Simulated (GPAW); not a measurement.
# Band edges of 8 2H chalcogenide and oxide monolayers below the vacuum level

Where do the band edges of these layers lie against the vacuum, how would they line up in contact, and how far do functional and basis move them?

**Method.** GPAW 26.7.0 with PAW setups. Cells and atoms relaxed with plane waves and PBE; single points at that geometry with a dipole layer: plane waves (PBE, LDA) and dzp orbitals (PBE). IE and EA are the highest filled and lowest empty Kohn-Sham levels on the mesh below the vacuum level of the upper face; the step is the upper less the lower vacuum level.

What came out:

| layer | a (Å) | IE | EA | IE LDA | EA LDA | IE dzp | step |
| --- | --- | --- | --- | --- | --- | --- | --- |
| 2H-MoOS | 2.983 | 6.76 | 5.59 | 7.10 | 5.93 | 6.95 | +1.82 |
| 2H-WOS | 2.990 | 6.50 | 4.84 | 6.86 | 5.23 | 6.71 | +1.67 |
| 2H-WSSe | 3.252 | 5.80 | 4.10 | 6.05 | 4.36 | 5.78 | +0.73 |
| 2H-WSTe | 3.362 | 5.72 | 4.47 | 5.94 | 4.73 | 5.65 | +1.40 |
| 2H-CrSeTe | 3.346 | 5.48 | 4.84 | 5.74 | 5.12 | 5.25 | +0.79 |
| 2H-CrSe2 | 3.210 | 5.28 | 4.53 | 5.56 | 4.81 | 5.11 | 0.00 |
| 2H-MoTe2 | 3.547 | 4.89 | 3.81 | 5.17 | 4.09 | 4.81 | +0.01 |
| 2H-CrTe2 | 3.471 | 4.83 | 4.31 | 5.12 | 4.59 | 4.81 | −0.01 |

**Reading.** The ionisation energy runs from 6.76 eV (2H-MoOS) to 4.83 eV (2H-CrTe2), and the gap on the mesh, IE − EA, from 0.52 eV (2H-CrTe2) to 1.70 eV (2H-WSSe). LDA changes IE by +0.22 to +0.36 eV and the gap by −0.04 to +0.01 eV; the orbital basis changes IE by −0.23 to +0.21 eV. By Anderson's rule, 2H-CrSe2 beside 2H-CrTe2 has a valence offset of 5.28 − 4.83 = 0.45 eV and a conduction offset of 4.53 − 4.31 = 0.22 eV, a staggered (type II) line-up, though by a margin inside the error of semilocal gaps. 2H-MoOS, 2H-WOS, 2H-WSSe, 2H-WSTe and 2H-CrSeTe have unlike faces, so from the lower face the PBE values of IE and EA equal the listed ones less the step.

Caveats: Energies are in eV, PBE unless marked. Semilocal gaps are too small, edges off the mesh are missed, and spin-orbit coupling is left out; stability of the layers wasn't tested. Anderson's rule ignores the charge that moves at a real contact. Layers with unlike faces were relaxed with their cell in a fully periodic cell without the dipole layer, so their atoms felt a small spurious field.

Wall times in the study that this comes from, which may hold more runs than are used here (GPAW, 3 atoms), on shared hosts:

| run | level | formula | k-mesh | cutoff | basis | hardware | runs | wall time |
| --- | --- | --- | --- | --- | --- | --- | --- | --- |
| relaxation | PBE | MoSO | 12×12 | 600 eV | – | 1 thread of Intel Xeon Platinum 8375C at 2.90GHz (Ice Lake) | 1 | 3 min |
| whole script | PBE | MoSO | 12×12 | various | various | 1 thread of Intel Xeon Platinum 8375C at 2.90GHz (Ice Lake) | 2 | 27 s to 3.4 min each |
| whole script | LDA | MoSO | 12×12 | 500 eV | – | 1 thread of Intel Xeon Platinum 8375C at 2.90GHz (Ice Lake) | 1 | 32 s |
| relaxation | PBE | WSO; CrTeSe; Te2Mo | 9×9 to 12×12 | 600 eV | – | 1 thread of Arm Neoverse V1 | 3 | 2.6 to 5.1 min each |
| whole script | PBE | WSO; CrTeSe; Te2Mo | 9×9 to 12×12 | various | various | 1 thread of Arm Neoverse V1 | 6 | 16 to 89 s each |
| whole script | LDA | WSO; CrTeSe; Te2Mo | 9×9 to 12×12 | 400 eV to 500 eV | – | 1 thread of Arm Neoverse V1 | 3 | 21 to 26 s each |
| relaxation | PBE | WSeS | 12×12 | 600 eV | – | 1 thread of Arm Neoverse N1 | 1 | 9.8 min |
| whole script | PBE | WSeS | 12×12 | various | various | 1 thread of Arm Neoverse N1 | 2 | 43 s to 2.4 min each |
| whole script | LDA | WSeS | 12×12 | 400 eV | – | 1 thread of Arm Neoverse N1 | 1 | 42 s |
| relaxation | PBE | TeWS; CrSe2 | 9×9 to 12×12 | 600 eV | – | 1 thread of Arm Neoverse V2 | 2 | 2.8 to 3.1 min each |
| whole script | PBE | TeWS; CrSe2 | 9×9 to 12×12 | various | various | 1 thread of Arm Neoverse V2 | 4 | 15 to 41 s each |
| whole script | LDA | TeWS; CrSe2 | 9×9 to 12×12 | 400 eV | – | 1 thread of Arm Neoverse V2 | 2 | 14 to 21 s each |
| relaxation | PBE | CrTe2 | 9×9 | 600 eV | – | 1 thread of Intel Xeon Platinum 8581C at 2.30GHz (Emerald Rapids) | 1 | 93 s |
| whole script | PBE | CrTe2 | 9×9 | various | various | 1 thread of Intel Xeon Platinum 8581C at 2.30GHz (Emerald Rapids) | 2 | 12 to 23 s each |
| whole script | LDA | CrTe2 | 9×9 | 400 eV | – | 1 thread of Intel Xeon Platinum 8581C at 2.30GHz (Emerald Rapids) | 1 | 17 s |
